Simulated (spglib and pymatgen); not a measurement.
```
ErSnRh
1.0
    7.54821     0.00000     0.00000
   -3.77411     6.53694     0.00000
    0.00000     0.00000     3.73195
Er Sn Rh
3 3 3
Direct
  0.00000   0.59623   0.00000
  0.59623   0.00000   0.00000
  0.40377   0.40377   0.00000
  0.73504   0.73504   0.50000
  0.00000   0.26496   0.50000
  0.26496   0.00000   0.50000
  0.33333   0.66667   0.50000
  0.66667   0.33333   0.50000
  0.00000   0.00000   0.00000
```

Compute the reciprocal basis b1, b2, b3 (a_i·b_j = 2π δ_ij).

rows in 1/Å:
```
0.8324  0.4806  0.0000
0.0000  0.9612  0.0000
0.0000  0.0000  1.6836
```

Zone volume 1.347 Å⁻³.

How many irreducible k-points remain of a Γ-centred 4×4×6 mesh, with time reversal?

16 of 96.

Coordinates from mp-31298 of the Materials Project (computed, not measured). Worked out with spglib and pymatgen to 0.01 Å.
